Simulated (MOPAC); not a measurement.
Input file for MOPAC: PM3 on C2H2 (SMILES [C]=C), 2S+1 = 3, a spin state set in the input, which need not be the lowest.

```
PM3 1SCF PRECISE CHARGE=0 UHF MS=1 THREADS=1
C2H2

C      0.82885658 1    -0.00938001 1     0.00008064 1
C     -0.48007233 1     0.00543289 1    -0.00004670 1
H     -1.03579436 1     0.94481994 1    -0.00062860 1
H     -1.05691115 1    -0.92113719 1     0.00042501 1
```

Output:

```
*******************************************************************************
 **                                                                           **
 **                              MOPAC v23.2.5                                **
 **                                                                           **
 *******************************************************************************
 ** MOPAC's Digital Object Identifier: https://doi.org/10.5281/zenodo.6511958 **
 **                                                                           **
 ** Please cite the open-source release paper for use of this MOPAC version:  **
 ** J. E. Moussa and J. J. P. Stewart (2026)                                  **
 ** MOPAC: An open-source semiempirical molecular orbital program             **
 ** J. Open Source Softw., 11(119), 8025, https://doi.org/10.21105/joss.08025 **
 *******************************************************************************

                              PM3 CALCULATION RESULTS

 *******************************************************************************
 *  PM3        - The PM3 Hamiltonian to be used
 *  UHF        - UNRESTRICTED HARTREE-FOCK CALCULATION
 *
 *
 *
 *                 CHARGE ON SYSTEM = 0
 *
 *
 *
 *  MS=        - IN MECI, MAGNETIC COMPONENT OF SPIN =  1.0
 *  PRECISE    - TIGHTER CRITERIA TO BE USED
 *  1SCF       - DO 1 SCF AND THEN STOP
 *  THREADS=1  - MULTI-THREADING NOT USED
 *  T=         - A TIME OF 172800.0 SECONDS REQUESTED
 *  DUMP=N     - RESTART FILE WRITTEN EVERY 7200.0 SECONDS REQUESTED
 *******************************************************************************
PM3 1SCF PRECISE CHARGE=0 UHF MS=1 THREADS=1
 C2H2

   ATOM   CHEMICAL          X               Y               Z
  NUMBER   SYMBOL      (ANGSTROMS)     (ANGSTROMS)     (ANGSTROMS)

     1       C          0.82885658  *  -0.00938001  *   0.00008064  *
     2       C         -0.48007233  *   0.00543289  *  -0.00004670  *
     3       H         -1.03579436  *   0.94481994  *  -0.00062860  *
     4       H         -1.05691115  *  -0.92113719  *   0.00042501  *



          CARTESIAN COORDINATES

    NO.       ATOM           X           Y           Z

     1         C          0.8289     -0.0094      0.0001
     2         C         -0.4801      0.0054     -0.0000
     3         H         -1.0358      0.9448     -0.0006
     4         H         -1.0569     -0.9211      0.0004

  H: (PM3): J. J. P. STEWART, J. COMP. CHEM. 10, 209 (1989).
  C: (PM3): J. J. P. STEWART, J. COMP. CHEM. 10, 209 (1989).

           Empirical Formula: C2 H2  =     4 atoms



      MOLECULAR POINT GROUP   :   C2v


          UHF CALCULATION, NO. OF ALPHA ELECTRONS =    6
                           NO. OF BETA  ELECTRONS =    4

 -------------------------------------------------------------------------------
 PM3 1SCF PRECISE CHARGE=0 UHF MS=1 THREADS=1
 C2H2



     1SCF WAS SPECIFIED, SO BFGS WAS NOT USED
     SCF FIELD WAS ACHIEVED


                              PM3 CALCULATION
                                                       MOPAC v23.2.5 Linux




          FINAL HEAT OF FORMATION =        157.20390 KCAL/MOL =     657.74111 KJ/MOL


          COSMO AREA              =         68.83 SQUARE ANGSTROMS
          COSMO VOLUME            =         51.13 CUBIC ANGSTROMS

          IONIZATION POTENTIAL    =          8.805035 EV
          ALPHA SOMO LUMO (EV)    =         -8.805 -0.080
          BETA  SOMO LUMO (EV)    =        -10.109 -2.871
          NO. OF ALPHA ELECTRONS  =          6
          NO. OF BETA  ELECTRONS  =          4
          MOLECULAR WEIGHT        =         26.0378         POINT GROUP:  C2v

          MOLECULAR DIMENSIONS (Angstroms)

            Atom       Atom       Distance
            H     4    C     1     2.09462
            C     1    H     3     1.67072
            H     3    C     2     0.00000


          SCF CALCULATIONS        =          1





   ATOM   CHEMICAL          X               Y               Z
  NUMBER   SYMBOL      (ANGSTROMS)     (ANGSTROMS)     (ANGSTROMS)

     1       C          0.82885658  *  -0.00938001  *   0.00008064  *
     2       C         -0.48007233  *   0.00543289  *  -0.00004670  *
     3       H         -1.03579436  *   0.94481994  *  -0.00062860  *
     4       H         -1.05691115  *  -0.92113719  *   0.00042501  *

                             CARTESIAN COORDINATES

   1    C        0.828856580    -0.009380010     0.000080640
   2    C       -0.480072330     0.005432890    -0.000046700
   3    H       -1.035794360     0.944819940    -0.000628600
   4    H       -1.056911150    -0.921137190     0.000425010


           Empirical Formula: C2 H2  =     4 atoms



      MOLECULAR POINT GROUP   :   C2v


          ALPHA EIGENVALUES
 -32.50442 -19.36382 -16.22871 -12.45855 -11.63009  -8.80503  -0.07952   2.18917
   3.40302   4.30671


           BETA EIGENVALUES
 -30.66466 -17.95017 -15.45984 -10.10886  -2.87114   1.18860   2.02337   2.97355
   4.29355   5.22800


              NET ATOMIC CHARGES AND DIPOLE CONTRIBUTIONS

  ATOM NO.   TYPE          CHARGE      No. of ELECS.   s-Pop       p-Pop
    1          C          -0.150129        4.1501     1.83193     2.31820
    2          C           0.010374        3.9896     1.23972     2.74991
    3          H           0.069878        0.9301     0.93012
    4          H           0.069878        0.9301     0.93012
 DIPOLE           X         Y         Z       TOTAL
 POINT-CHG.    -1.324     0.015    -0.000     1.324
 HYBRID        -1.808     0.020    -0.000     1.808
 SUM           -3.132     0.035    -0.000     3.132


          ATOMIC ORBITAL ELECTRON POPULATIONS

     Atom    s        px        py        pz
    1  C   1.83193   1.01752   1.00444   0.29624
    2  C   1.23972   1.05459   0.99156   0.70376
    3  H   0.93012
    4  H   0.93012


                    (SZ)    =    1.000000
                    (S**2)  =    2.002245


          ATOMIC ORBITAL SPIN POPULATIONS

    Atom   Total    s     px     py     pz
         Atomic
    1  C  1.2233  0.019 -0.010  0.918  0.296
    2  C  0.7243  0.026 -0.007  0.002  0.704
    3  H  0.0262  0.026
    4  H  0.0262  0.026

 **********************
 *                    *
 * JOB ENDED NORMALLY *
 *                    *
 **********************




 == MOPAC DONE ==
```

The run finished.

Cost: very roughly 0.010 core-seconds.
